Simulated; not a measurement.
# Mg on Au(100): change of the work function

Aim: the work function of Au(100) at several coverages of Mg (hollow site), and the dipole that each adsorbate carries.

Calculated with an electronic-structure code; plane-wave DFT, r2SCAN, built-in PAW, in the first sound run; inputs show where later runs differ.

## 1. The structure

The cell holds 4 atoms: 4 Au. Its edges and angles: a = 2.885 Å, b = 2.885 Å, c = 24.120 Å, α = 90.0°, β = 90.0°, γ = 90.0°. Vacuum lies along c.

## 2. The clean slab

The bare slab comes first, as the zero from which every change is counted. The two lowest layers are held at bulk places and the upper ones relax. The dipole correction removes the false field that a one-sided slab makes across the periodic vacuum, so each face gets a flat vacuum level of its own.

Input file input.yaml:

```yaml
crystal:
  lattice:
    - [2.8849956672, 0.0, 0.0]
    - [0.0, 2.8849956672, 0.0]
    - [0.0, 0.0, 24.12]
  atoms:
    - { symbol: Au, position: [0.5, 0.5, 0.3731343284] }
    - { symbol: Au, position: [0.0, 0.0, 0.4577114428] }
    - { symbol: Au, position: [0.5, 0.5, 0.5422885572] }
    - { symbol: Au, position: [0.0, 0.0, 0.6268656716] }
kpoints:
  mp_grid: { grid: [10, 10, 1] }
hamiltonian:
  xc: r2scan
scf:
  occupations: { method: fermi_dirac, width: 0.1 }
  convergence: { dr2_threshold: 1.0e-08 }
efield:
  axis: 3
  dipole_correction: true
  ramp_position: 0.97
  ramp_width: 0.06
relax:
  f_tol: 0.02
  max_steps: 60
  constraints: [{ sites: [0, 1] }]
output:
  write_potential: true
  write_density: true
  volumetric_format: npy
```

The run is started by

```
$ dft run input.yaml --threads 4 --pin off --max-ram 12288MiB --backend cpu --events-out ev --progress --plain --runs-dir out
```

Numbers of over 12 decimals in the logs are rounded to 6 here.

The program printed:

```text
Engine: dft, aarch64-unknown-linux-gnu
Pseudopotentials: kind: paw
Pseudopotential: Au, paw, valence charge 19, recommended cutoff 500 eV (meta_gga), Au.paw
Functional definition: r2SCAN
  parameter k0 = 0.174
  parameter k1 = 0.065
  parameter a1 = 4.9479
  exchange = r2scan_x(k0 = k0, k1 = k1, a1 = a1)
  correlation = r2scan_c
Crystal: 4 atoms, lattice volume = 200.756 Å³
Basis set: ecut = 500 eV, 5151 PW (Γ), exchange–correlation on 96×96×720 points (64 copies of the dense FFT grid, shifted against one another)
Bands: 46, of which v1, the nominal top of the filled ones, is band 38 counted from 1 (37 counted from 0)
Symmetry: 8 space group operations
k-points: 21 of 100
Non-local potential: Au, projectors of the file, l = 0: 3, l = 1: 2, l = 2: 2, l = 3: 1
PAW form: soft (Blöchl's): semilocal exchange-correlation on the pseudo side does not see the compensation charge
PAW frozen core: Au, regenerated for the run's functional (the file was generated under x = pbe(κ = 0.804, μ = 0.219515), c = pbe(β = 0.066725))
PAW one-centre angular grid: Au, 590 points (default); XC on 160 Gauss nodes
Initial density: superposition of atomic densities (neutral atoms: chi_scale 0, normalization atom), corrected by the library's trained network
Initial wavefunctions: pseudopotential atomic-orbital guess
Functional: x = r2scan, c = r2scan; τ floored in thin density (d = 2e-4 eV/Å³)
SCF iter   1: F=—  HF=-52652.961043 eV  |F-HF|=—  |Δ(HF+E_count)|=         —  Δρ=8.72e-3  dr2=2.34e-1  dr2_τ=1.44e-2  ethr=1.77e-3  p=0.000 e·Å  D=3.70e-15 V/Å  ΔV_dip=-0.00 eV  dr2_dipole=1.92e-8  V_vac-E_F(+/−)=4.92/4.92 eV  ⟨swp⟩=8.4  Hψ=4265  notcnv=0  defer=6
efield: sawtooth ramp at fractional position 0.9700 (set: `efield.ramp_position`, or a place that a band, a saddle search or an elastic batch's reference lends), width 0.0600; the density the first Hamiltonian is built on has a dipole p = 0.000 e·Å; the dipole correction subtracts the counter field D = 3.70e-15 V/Å, which shifts the + side's vacuum level by -0.00 eV against the − side's; the planar-averaged density in the ramp window peaks in size at 1.4e-5 e/Å³
preconditioner: auto → LDOS  [metal: Δε(μ)=0.065 eV  Ē_g=9.427 eV  σ=0.100 eV  W_gap=0.16  n_scr=44 (ndim 8)  ℏωp=17.4 eV  f_vac=0.605  D(μ)=1.40/eV (n_scr^D=8)  β→1.0]
SCF iter   2: F=—  HF=-52652.993470 eV  |F-HF|=—  |Δ(HF+E_count)|=   3.24e-2  Δρ=9.57e-3  dr2=1.71e-1  dr2_τ=2.24e-2  ethr=3.07e-4  p=-0.000 e·Å  D=-3.16e-5 V/Å  ΔV_dip=0.00 eV  dr2_dipole=6.46e-8  V_vac-E_F(+/−)=4.94/4.94 eV  ⟨swp⟩=3.1  Hψ=2224  notcnv=0  defer=33
SCF iter   3: F=—  HF=-52652.943177 eV  |F-HF|=—  |Δ(HF+E_count)|=   5.03e-2  Δρ=6.90e-4  dr2=1.85e-3  dr2_τ=2.11e-4  ethr=2.25e-4  p=-0.000 e·Å  D=-9.91e-6 V/Å  ΔV_dip=0.00 eV  dr2_dipole=2.85e-9  V_vac-E_F(+/−)=5.00/5.00 eV  ⟨swp⟩=2.4  Hψ=1746  notcnv=0  defer=33
SCF iter   4: F=—  HF=-52652.943761 eV  |F-HF|=—  |Δ(HF+E_count)|=   5.84e-4  Δρ=2.29e-4  dr2=1.89e-4  dr2_τ=1.27e-5  ethr=2.44e-6  p=-0.000 e·Å  D=-1.90e-6 V/Å  ΔV_dip=0.00 eV  dr2_dipole=2.52e-10  V_vac-E_F(+/−)=5.03/5.03 eV  ⟨swp⟩=2.4  Hψ=1871  notcnv=0  defer=33
SCF iter   5: F=—  HF=-52652.943739 eV  |F-HF|=—  |Δ(HF+E_count)|=   2.11e-5  Δρ=1.06e-4  dr2=3.41e-5  dr2_τ=3.18e-6  ethr=2.49e-7  p=-0.000 e·Å  D=-6.72e-7 V/Å  ΔV_dip=0.00 eV  dr2_dipole=2.02e-11  V_vac-E_F(+/−)=5.03/5.03 eV  ⟨swp⟩=2.6  Hψ=1791  notcnv=0  defer=33
SCF iter   6: F=—  HF=-52652.943753 eV  |F-HF|=—  |Δ(HF+E_count)|=   1.34e-5  Δρ=2.81e-5  dr2=1.84e-6  dr2_τ=1.03e-7  ethr=4.49e-8  p=-0.000 e·Å  D=-6.70e-7 V/Å  ΔV_dip=0.00 eV  dr2_dipole=1.97e-11  V_vac-E_F(+/−)=5.03/5.03 eV  ⟨swp⟩=2.0  Hψ=1394  notcnv=0  defer=33
SCF iter   7: F=—  HF=-52652.943819 eV  |F-HF|=—  |Δ(HF+E_count)|=   6.59e-5  Δρ=7.66e-6  dr2=2.47e-7  dr2_τ=9.57e-9  ethr=2.42e-9  p=-0.000 e·Å  D=-2.10e-7 V/Å  ΔV_dip=0.00 eV  dr2_dipole=3.28e-13  V_vac-E_F(+/−)=5.03/5.03 eV  ⟨swp⟩=2.3  Hψ=1694  notcnv=0  defer=33
SCF iter   8: F=—  HF=-52652.943819 eV  |F-HF|=—  |Δ(HF+E_count)|=   7.47e-8  Δρ=2.81e-6  dr2=1.21e-8  dr2_τ=1.57e-9  ethr=3.25e-10  p=-0.000 e·Å  D=-8.12e-8 V/Å  ΔV_dip=0.00 eV  dr2_dipole=2.75e-14  V_vac-E_F(+/−)=5.03/5.03 eV  ⟨swp⟩=2.0  Hψ=1423  notcnv=0  defer=33
SCF iter   9: F=-52652.943819 eV  HF=-52652.943819 eV  |F-HF|=1.24e-9  |Δ(HF+E_count)|=   7.90e-9  Δρ=9.56e-7  dr2=1.35e-9  dr2_τ=2.49e-10  ethr=1.32e-11  p=-0.000 e·Å  D=-4.15e-8 V/Å  ΔV_dip=0.00 eV  dr2_dipole=3.04e-14  V_vac-E_F(+/−)=5.03/5.03 eV  ⟨swp⟩=9.8  Hψ=6479  notcnv=0
SCF 1 converged in 9 iterations: F = -52652.943819 eV  dr2 = 1.35e-9
  greatest PAW one-centre occupation: 1.003 electrons in one spin orbital (limit 2), on the Au atom at site 2 (counted from 0), in its partial waves of l = 0
relax step   1: F+E_penalty+E_count = -52652.94381877 eV  Δ(F+E_penalty+E_count) = +0.000e0 eV  max|allowed force component| = 1.404e-1 eV/Å  Δτ_max = 0.0000 Å  (9 SCF iters, accepted)
Initial density: handed on by an earlier stage of this run
Initial wavefunctions: those handed on with the density
iter 1 solved again at ethr=1.15e-4 eV; its pass at ethr=3.10e-3 eV (dr2=8.76e-2 eV) is discarded
SCF iter   1: F=—  HF=-52651.884325 eV  |F-HF|=—  |Δ(HF+E_count)|=         —  Δρ=4.36e-3  dr2=8.83e-2  dr2_τ=8.62e0  ethr=1.15e-4  p=0.000 e·Å  D=7.10e-8 V/Å  ΔV_dip=-0.00 eV  dr2_dipole=1.20e-2  V_vac-E_F(+/−)=5.02/5.02 eV  ⟨swp⟩=2.0  Hψ=4336  notcnv=0  defer=22
efield: sawtooth ramp at fractional position 0.9700 (set: `efield.ramp_position`, or a place that a band, a saddle search or an elastic batch's reference lends), width 0.0600; the density the first Hamiltonian is built on has a dipole p = 0.000 e·Å; the dipole correction subtracts the counter field D = 7.10e-8 V/Å, which shifts the + side's vacuum level by -0.00 eV against the − side's; the planar-averaged density in the ramp window peaks in size at 1.8e-5 e/Å³
preconditioner: auto → LDOS  [metal: Δε(μ)=0.111 eV  Ē_g=9.202 eV  σ=0.100 eV  W_gap=0.27  n_scr=44 (ndim 8)  ℏωp=17.4 eV  f_vac=0.599  D(μ)=1.45/eV (n_scr^D=8)  β→1.0]
SCF iter   2: F=—  HF=-52652.980085 eV  |F-HF|=—  |Δ(HF+E_count)|=    1.10e0  Δρ=6.82e-3  dr2=2.18e-1  dr2_τ=3.87e-3  ethr=1.15e-4  p=-0.016 e·Å  D=-1.43e-2 V/Å  ΔV_dip=0.35 eV  dr2_dipole=9.79e-3  V_vac-E_F(+/−)=5.43/5.08 eV  ⟨swp⟩=3.1  Hψ=2439  notcnv=0  defer=22  recentre
SCF iter   3: F=—  HF=-52652.944924 eV  |F-HF|=—  |Δ(HF+E_count)|=   3.52e-2  Δρ=3.13e-3  dr2=3.00e-2  dr2_τ=7.90e-4  ethr=1.15e-4  p=-0.005 e·Å  D=-4.86e-3 V/Å  ΔV_dip=0.12 eV  dr2_dipole=9.25e-4  V_vac-E_F(+/−)=5.18/5.06 eV  ⟨swp⟩=2.1  Hψ=1632  notcnv=0  defer=30
[...]
SCF iter   6: F=—  HF=-52652.953423 eV  |F-HF|=—  |Δ(HF+E_count)|=   1.01e-4  Δρ=1.68e-4  dr2=3.76e-4  dr2_τ=1.90e-6  ethr=2.31e-6  p=0.000 e·Å  D=1.75e-4 V/Å  ΔV_dip=-0.00 eV  dr2_dipole=1.42e-4  V_vac-E_F(+/−)=5.04/5.04 eV  ⟨swp⟩=1.6  Hψ=1013  notcnv=0  defer=33
SCF iter   7: F=—  HF=-52652.953410 eV  |F-HF|=—  |Δ(HF+E_count)|=   1.33e-5  Δρ=2.37e-5  dr2=3.42e-6  dr2_τ=1.94e-7  ethr=4.94e-7  p=-0.001 e·Å  D=-6.05e-4 V/Å  ΔV_dip=0.01 eV  dr2_dipole=1.29e-6  V_vac-E_F(+/−)=5.05/5.04 eV  ⟨swp⟩=2.0  Hψ=1232  notcnv=0  defer=33
SCF iter   8: F=—  HF=-52652.953498 eV  |F-HF|=—  |Δ(HF+E_count)|=   8.81e-5  Δρ=7.97e-6  dr2=8.09e-7  dr2_τ=1.40e-8  ethr=4.51e-9  p=-0.001 e·Å  D=-7.54e-4 V/Å  ΔV_dip=0.02 eV  dr2_dipole=1.75e-7  V_vac-E_F(+/−)=5.06/5.04 eV  ⟨swp⟩=2.5  Hψ=1677  notcnv=0  defer=32
SCF iter   9: F=—  HF=-52652.953498 eV  |F-HF|=—  |Δ(HF+E_count)|=   2.74e-8  Δρ=5.05e-6  dr2=2.68e-7  dr2_τ=2.67e-9  ethr=1.06e-9  p=-0.001 e·Å  D=-7.67e-4 V/Å  ΔV_dip=0.02 eV  dr2_dipole=9.38e-8  V_vac-E_F(+/−)=5.06/5.04 eV  ⟨swp⟩=1.7  Hψ=1235  notcnv=0  defer=32
SCF iter  10: F=-52652.953498 eV  HF=-52652.953498 eV  |F-HF|=7.35e-10  |Δ(HF+E_count)|=   1.48e-8  Δρ=9.09e-7  dr2=3.81e-9  dr2_τ=1.99e-10  ethr=1.32e-11  p=-0.001 e·Å  D=-7.53e-4 V/Å  ΔV_dip=0.02 eV  dr2_dipole=6.12e-11  V_vac-E_F(+/−)=5.06/5.04 eV  ⟨swp⟩=9.0  Hψ=7014  notcnv=0
SCF 3 converged in 10 iterations: F = -52652.953498 eV  dr2 = 3.81e-9
relax step   3: F+E_penalty+E_count = -52652.95349827 eV  Δ(F+E_penalty+E_count) = -9.680e-3 eV  max|allowed force component| = 5.896e-3 eV/Å  Δτ_max = 0.0895 Å  (10 SCF iters, accepted)
NSCF: frozen V_eff on 21 k-points
the band table was solved once a step of the walk had ended and its energy, with any forces and stress, was formed, with the checks that follow a solve (5498 applications of the Hamiltonian). They found nothing against the state; the energy, forces and stress were not computed again (output.eigenvalues in the input reference)
iter 1 solved again at ethr=4.96e-12 eV; its pass at ethr=3.10e-3 eV (dr2=3.77e-9 eV) is discarded
SCF iter   1: F=—  HF=-52652.953498 eV  |F-HF|=—  |Δ(HF+E_count)|=         —  Δρ=9.09e-7  dr2=3.81e-9  dr2_τ=1.99e-10  ethr=4.96e-12  p=-0.001 e·Å  D=-7.53e-4 V/Å  ΔV_dip=0.02 eV  dr2_dipole=6.11e-11  V_vac-E_F(+/−)=5.06/5.04 eV  ⟨swp⟩=1.0  Hψ=3367  notcnv=0
efield: sawtooth ramp at fractional position 0.9700 (kept from the solve that this one continues, or follows in the run), width 0.0600; the density the first Hamiltonian is built on has a dipole p = -0.001 e·Å; the dipole correction subtracts the counter field D = -7.53e-4 V/Å, which shifts the + side's vacuum level by +0.02 eV against the − side's; the planar-averaged density in the ramp window peaks in size at 5.6e-6 e/Å³
preconditioner: auto → LDOS  [metal: Δε(μ)=0.109 eV  Ē_g=9.296 eV  σ=0.100 eV  W_gap=0.26  n_scr=44 (ndim 8)  ℏωp=17.4 eV  f_vac=0.602  D(μ)=1.45/eV (n_scr^D=8)  β→1.0]
iter 2 met the thresholds in force, and the SCF goes on: an eigenvalue changes by 6.07 meV, over its tolerance of 3.16 meV (output.eigenvalues, Limitations)
SCF iter   2: F=-52652.953498 eV  HF=-52652.953498 eV  |F-HF|=7.28e-10  |Δ(HF+E_count)|=   1.62e-9  Δρ=6.74e-7  dr2=1.94e-9  dr2_τ=1.10e-10  ethr=4.96e-12  p=-0.001 e·Å  D=-7.57e-4 V/Å  ΔV_dip=0.02 eV  dr2_dipole=1.39e-11  V_vac-E_F(+/−)=5.06/5.04 eV  ⟨swp⟩=9.2  Hψ=6124  notcnv=0
iter 3 met the thresholds in force, and the SCF goes on: an eigenvalue changes by 5.35 meV, over its tolerance of 3.16 meV (output.eigenvalues, Limitations)
SCF iter   3: F=-52652.953498 eV  HF=-52652.953498 eV  |F-HF|=4.51e-10  |Δ(HF+E_count)|=  1.96e-10  Δρ=2.52e-7  dr2=2.68e-10  dr2_τ=2.08e-11  ethr=2.55e-12  p=-0.001 e·Å  D=-7.58e-4 V/Å  ΔV_dip=0.02 eV  dr2_dipole=2.32e-13  V_vac-E_F(+/−)=5.06/5.04 eV  ⟨swp⟩=6.9  Hψ=6024  notcnv=0
Mixer restart at iter 3: flushing history
SCF iter   4: F=-52652.953498 eV  HF=-52652.953498 eV  |F-HF|=1.18e-8  |Δ(HF+E_count)|=   1.55e-9  Δρ=5.51e-7  dr2=9.92e-9  dr2_τ=5.19e-11  ethr=1.00e-12  p=-0.001 e·Å  D=-7.57e-4 V/Å  ΔV_dip=0.02 eV  dr2_dipole=2.19e-9  V_vac-E_F(+/−)=5.06/5.04 eV  ⟨swp⟩=7.0  Hψ=6268  notcnv=0
SCF 4 converged in 4 iterations: F = -52652.953498 eV  dr2 = 9.92e-9
NSCF: frozen V_eff on 21 k-points
the band table was solved once a step of the walk had ended and its energy, with any forces and stress, was formed, with the checks that follow a solve (4578 applications of the Hamiltonian). They found nothing against the state; the energy, forces and stress were not computed again (output.eigenvalues in the input reference)
WARN: The output density's exchange-correlation potential varies sharply where the density is thin. Do not read a vacuum level from v_tot or v_xc, or from such a field of the output density. On a cell that repeats whose density bears no net charge and no dipole along the vacuum's axis use v_es (v_loc + v_h of the components); under efield.dipole_correction with no amplitude use v_es + v_field, which holds any externa [...]
SCF converged after 4 iterations
an eigenvalue changed by more than its tolerance at an iteration that met the thresholds in force, so the SCF went on 2 times, its first undamped step at iteration 3: the last check found none over its tolerance
Free energy (F): -52652.953498 eV
Harris-Foulkes:  -52652.953498 eV  (|F-HF|=1.18e-8)
Internal energy: -52652.908131 eV  (E = F + TS)
E sigma→0 (E₀):  -52652.930814 eV
Entropy (-TS):   -0.045368 eV (-11.342 meV/atom)
Fermi energy:    3.598706 eV
Dipole field:    D = -0.000820 V/Å  (p = -0.000909 e·Å, saw-weighted, corrected)
Work function:   Φ+ = 5.0568 eV   Φ− = 5.0370 eV
Levels:          The Fermi level and band energies are counted from a zero that moves with the ramp; work functions are not
--- Per-component energies (eV) ---
  E_band       = -2165.635971
  E_kinetic    = 2420.518447
  E_local      = -118085.914453  (includes V_loc(G=0)·N_el)
  E_nonlocal   = 304.545559
  E_hartree    = 57919.097750
  E_xc         = -869.742497
  E_vxc        = -1223.851515  (∫ρ·V_xc dr)
  E_paw        = -38925.994139  (= ΣΔE_a)
  E_vpaw       = -1503.259648  (= ΣTr[D̂ρ^β])
  E_aug_tail   = 0.002785  (compensation charges beyond the density's cutoff)
  E_vtau       = 84.103784  (kinetic-family band-sum trace: ∫τ·v_τ [+ j·A + Jᵃ·Aᵃ] dr)
  E_efield     = 0.000000  (sawtooth field / dipole correction)
  E_vefield    = 0.002267  (∫n·V_field dr)
  E_ewald      = 44585.283712
  E_core_change = -0.705295  (= ΣΔE_core)
  E_smearing   = -0.045368  (= −TS)
  E_closure    = -0.000000  (closes the sum)
  Σ components = -52652.953498   (vs F -52652.953498, Δ=0.00e0)
--- Forces (eV/Å), atoms counted from 1 ---
  atom   1  Au    -0.00000000    -0.00000000    -0.13836880
  atom   2  Au     0.00000000    -0.00000000     0.12720313
  atom   3  Au     0.00000000     0.00000000     0.00585338
  atom   4  Au     0.00000000     0.00000000     0.00529283
  max |Σ_I F_I| component: 1.95e-5 eV/Å
--- Band table (eV; the first three rows and the last of 21) ---
  k-point 0: bands = [... 34 lower, 0.9630, 1.3672, 1.4700, 1.5849, 1.5849, 3.0875, 4.9816, 8.6345, ... 4 higher]
  k-point 1: bands = [... 34 lower, 1.1488, 1.2125, 1.3665, 1.4567, 1.6259, 3.5003, 5.5568, 8.8028, ... 4 higher]
  k-point 2: bands = [... 34 lower, 0.9924, 1.0306, 1.3798, 1.5832, 1.8599, 4.3714, 6.8209, 9.1662, ... 4 higher]
  k-point 20: bands = [... 34 lower, 2.2467, 2.2825, 6.0328, 6.0328, 8.3762, 8.3762, 8.9960, 9.0025, ... 4 higher]
--- Relaxed structure (3 steps of the walk, 2 accepted, 0 SCFs on fresh bases) ---
  F+E_penalty+E_count = -52652.95349827 eV   max|allowed force component| = 5.896e-3 eV/Å
  atoms:
    - { symbol: Au, position: [0.5, 0.5, 0.373134] }
    - { symbol: Au, position: [0.0, 0.0, 0.457711] }
    - { symbol: Au, position: [0.5, 0.5, 0.544611] }
    - { symbol: Au, position: [6.027598503182409e-18, 0.0, 0.630576] }
```

It took 37 s on 4 threads of Arm Neoverse V2, shared host; peak memory 0.97 GiB.

The steps of the relaxation:

```
step  energy less that of the first step (eV)  largest force component (eV/Å)
   1                                   0.0000                          0.1404
   2                                   0.0009                          0.1606
   3                                  -0.0097                          0.0059
```

Relaxation step 2 was tried and not accepted.

Forces are held to the 8 operations that the run works with; a distortion that breaks them can't arise in this run.

The atoms that moved most (Å):

```
atom     dx     dy     dz  length
 Au4  0.000  0.000  0.090   0.090
 Au3  0.000  0.000  0.056   0.056
```

Numbers from this step:

| Quantity | Value |
| --- | --- |
| energy at zero smearing | -52652.9308 eV |
| work function, upper face | 5.057 eV |
| dipole along the normal | -9.09e-4 e·Å |

Running mean over 2.04 Å of the planar mean; the ramp of the sawtooth is left out. Table of electron's electrostatic potential energy less the Fermi level by z:

```
z (Å)  electron's electrostatic potential energy less the Fermi level (eV)
    3                                                                 5.04
    4                                                                 5.04
    5                                                                 5.04
    6                                                                 5.00
    7                                                                 4.39
    8                                                                -1.93
    9                                                                -7.88
   10                                                                -8.44
   11                                                                -8.54
   12                                                                -8.12
   13                                                                -8.46
   14                                                                -8.17
   15                                                                -8.00
   16                                                                -3.77
   17                                                                 3.85
   18                                                                 4.99
   19                                                                 5.05
   20                                                                 5.06
   21                                                                 5.06
```

The relaxation took 3 steps and lowered the energy by 0.0097 eV; the largest force on the free atoms ends at 0.0059 eV/Å.

The work function of the upper face is 5.06 eV.

[end of part 1 of 5]

[Logs are printed without paths, hosts, clocks, repeated set-up lines and the standing remarks that a program may print on its own settings, such as how far it seeks lower states.]

[Hosts, paths, dates, database ids (printed as entryN), source tags and the programs' standing remarks are cut or masked in the printed files.]

[Maps of the electrostatic potential energy from the program leave out the sawtooth potential of an applied field or a dipole correction, so their vacuum need not be flat; planar profiles and work functions include it.]
